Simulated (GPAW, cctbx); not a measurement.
# Bonding in ZrSc3N4 as X-rays see it

Question: by how much does bonding change the structure factors of ZrSc3N4?

The cell is our own: ordered rocksalt alloy in the eight-atom cube, 1 of 4 Sc sites given to Zr. All numbers below are calculated.

**1. Find the equilibrium geometry**

The density hangs on the geometry, so cell and atoms are relaxed first, with the symmetry held. The cutoff is set higher than for the density because stress converges slowly with plane waves.

Settings: GPAW 26.7.0, PBE, 900 eV, 5×5×5 k-points, Fermi–Dirac width 0.1 eV, BFGS to 0.02 eV/Å.

```text
cell
1.0
     4.540000000    0.000000000    0.000000000
     0.000000000    4.540000000    0.000000000
     0.000000000    0.000000000    4.540000000
Zr N Sc
1 4 3
Direct
0.000000000 0.000000000 0.000000000
0.500000000 0.000000000 0.000000000
0.500000000 0.500000000 0.500000000
0.000000000 0.000000000 0.500000000
0.000000000 0.500000000 0.000000000
0.000000000 0.500000000 0.500000000
0.500000000 0.000000000 0.500000000
0.500000000 0.500000000 0.000000000
```

```console
$ OMP_NUM_THREADS=1 mpirun -n 4 gpaw python run.py > gpaw.log
```

```text
BFGS:    0      -70.586091        0.167202
BFGS:    1      -70.587176        0.153420
BFGS:    2      -70.592439        0.000224
cell  4.5236 4.5236 4.5236  90.00 90.00 90.00
volume 92.565 A^3, largest force 0.000 eV/A, largest stress 0.00 GPa
```

After 2 steps the volume has changed by -1.1 % and the energy by -0.006 eV; the largest stress left is 0.00 GPa. It took 33 s on 4 cores of AMD EPYC 9B45 (Zen 5) (shared host), peak memory 1 GiB.

Relaxed structure: Pm-3m (no. 221), a = 4.5236 Å, b = 4.5236 Å, c = 4.5236 Å, α = 90.00°, β = 90.00°, γ = 90.00°.

```csv
atom,mult.,x,y,z
Zr1,1,0,0,0
Sc1,3,0,1/2,1/2
N1,3,1/2,0,0
N2,1,1/2,1/2,1/2
```

**2. The all-electron density**

X-rays see the whole electron density, so the PAW density is rebuilt with its core regions. Subtracting spherical free atoms from the same code cancels the cores and leaves the deformation density Δρ, the part due to bonding.

Settings: PBE, 600 eV, 7×7×7 k-points, Fermi–Dirac width 0.1 eV; primitive cell of 8 atoms.

```console
$ OMP_NUM_THREADS=1 mpirun -n 4 gpaw python run.py > gpaw.log
```

```text
|iter:   1|       0s |  -77.769849 | +0.63 |       |
|iter:   2|       1s |  -75.290036 | -0.18 | -0.85 |
|iter:   3|       2s |  -69.871505 | +0.51 | -0.91 |
...
|iter:  33|      18s |  -69.988006c| -7.15 | -7.47c|
|iter:  34|      19s |  -69.988006c| -7.34 | -7.02c|
|iter:  35|      19s |  -69.988006c| -7.43c| -7.49c|
```

```text
grid (54, 54, 54)  electrons 131.000  moved by bonding 2.125 e
deformation density beyond 0.5 A of the nuclei: max 0.144, min -0.083 e/A^3
atom        x       y       z   Voronoi charge  moment
Zr1    0.0000  0.0000  0.0000      0.513       0.00
Sc2    0.0000  0.5000  0.5000      0.410       0.00
Sc3    0.5000  0.0000  0.5000      0.410       0.00
Sc4    0.5000  0.5000  0.0000      0.410       0.00
N 5    0.5000  0.0000  0.0000     -0.430       0.00
N 6    0.5000  0.5000  0.5000     -0.454       0.00
N 7    0.0000  0.0000  0.5000     -0.430       0.00
N 8    0.0000  0.5000  0.0000     -0.430       0.00
mean inner potential of superposed free atoms 24.494 V
total magnetic moment 0.000 muB
```

Deformation density in a plane through the shortest contact of the Zr atom at the origin, in 0.01 e/Å³ (clipped at ±99); x from -1.6 to 3.9 Å, y from 2.4 down to -2.4 Å:

```text
  3   1  10  11   .   .  11   8   0   4   .   .   4   0   6  11
  1   1   9  11   .   .  11   7  -1   2   .   .   2  -1   5  11
 -5  -2   4  11  13  13  10   2  -3  -5   2   3  -4  -4   1   8
 -1  -3  -2   1   5   5   1  -2  -3  -1   2   2   0  -2  -2   0
  5  -1  -6  -6  -2  -3  -7  -5   0   6  10  10   8   2  -4  -7
 12   4  -4  -5   .  -3  -5  -3   6  12  10   .  12   8  -2  -5
 14   7  -1  -2   .   .  -2  -1  10  14   .   .  14  12   0  -1
 12   4  -4  -5   .  -3  -5  -3   6  12  10   .  12   8  -2  -5
  5  -1  -6  -6  -2  -3  -7  -5   0   6  10  10   8   2  -4  -7
 -1  -3  -2   1   5   5   1  -2  -3  -1   2   2   0  -2  -2   0
 -5  -2   4  11  13  13  10   2  -3  -5   2   3  -4  -4   1   8
  1   1   9  11   .   .  11   7  -1   2   .   .   2  -1   5  11
  3   1  10  11   .   .  11   8   0   4   .   .   4   0   6  11
```

Atoms in or within 0.15 Å of the plane: Zr (0.0, 0.0), Sc (2.3, 2.3), Sc (2.3, -2.3), N (2.3, 0.0), N (0.0, 2.3), N (0.0, -2.3) Å. Dots mark points within about 0.45 Å of a nucleus; large values next to them are atomic features.

N gains most (-0.44 e) and Zr loses most (+0.51 e), in averages over each element's sites, as electronegativity suggests. Such charges fall far short of formal ones, since overlapping free atoms already put density on their neighbours. Along the shortest contact from the Zr atom at the map's origin, Zr–N at 2.26 Å, Δρ is +0.03 e/Å³ at the midpoint and highest, +0.14, 1.71 Å from Zr (points within 0.5 Å of a nucleus left out): little sits at the middle, as in a polar contact, whose build-up shifts to the more electronegative atom. At the midpoints of other shortest contacts it is +0.05 (Sc–N, 2.26 Å) and -0.03 (Zr–Sc, 3.20 Å) e/Å³. Point values carry grid noise of about 0.01 e/Å³. The run needed 35 iterations, 26 s.

**3. From the density to structure factors**

The Fourier components of Δρ, added to those of the free atoms, give the static X-ray structure factors; the Mott–Bethe relation turns them into the Fourier components V of the potential that fast electrons feel.

```text
static structure factors of the conventional cell: F in electrons, V (Mott-Bethe) in volts
   h  k  l      d  |F| table  |F| free   |F| DFT   change   |V| free  |V| DFT  change %
   0  1  0  4.5236    17.817    17.826    17.761   -0.065     1.190    1.256      5.5
   0  1  1  3.1987    16.974    17.007    16.986   -0.022     1.009    1.021      1.1
   1  1  1  2.6117    59.124    59.096    57.644   -1.452     5.372    5.862      9.1
   0  2  0  2.2618    90.956    90.789    91.719    0.930    10.186    9.950     -2.3
   0  2  1  2.0230    15.483    15.471    15.469   -0.002     0.715    0.716      0.1
   1  2  1  1.8468    15.118    15.111    15.104   -0.006     0.657    0.658      0.2
   0  2  2  1.5993    75.311    75.339    75.294   -0.045     7.050    7.056      0.1
   1  2  2  1.5079    14.233    14.252    14.284    0.033     0.535    0.531     -0.7
   0  3  0  1.5079    14.233    14.252    14.368    0.116     0.535    0.522     -2.4
   0  3  1  1.4305    13.992    14.015    14.059    0.044     0.505    0.501     -0.9
   1  3  1  1.3639    46.841    46.906    47.156    0.251     2.588    2.565     -0.9
   2  2  2  1.3059    65.815    65.935    65.662   -0.274     5.494    5.517      0.4
   0  3  2  1.2546    13.378    13.397    13.445    0.048     0.437    0.433     -0.9
   1  3  2  1.2090    13.199    13.214    13.236    0.022     0.419    0.417     -0.4
```

The largest X-ray change is -1.45 e on 111, 2.5 % of |F|. For electrons V goes as (Z − F)/g², so a change of F counts against Z − F, which is small at low angle and wherever the atoms' terms cancel: |V| of 111 moves by +9.1 % (5.37 to 5.86 V) against -2.5 % in |F|. The tabulated Hartree–Fock atoms differ from the free DFT atoms by up to 0.17 e, so the choice of reference atom matters too.

**4. Answer**

Bonding moves 2.12 e in the primitive cell of ZrSc3N4 and changes the structure factors of the conventional cell in the table above by at most 1.45 e (111, 2.5 %). The shortest bond, Zr–N, has Δρ = +0.03 e/Å³ at its midpoint, low for a shared bond; with the charge transfer this is a polar contact. Limits: static density, frozen cores, no spin–orbit coupling.

[Outputs are excerpts: Python notices, other lines and further rows are left out; steps that failed or that the build refused (PBEsol, TPSS) are not shown.]

[Logs are printed without paths, hosts, clocks, repeated set-up lines and the standing remarks that a program may print on its own settings, such as how far it seeks lower states.]
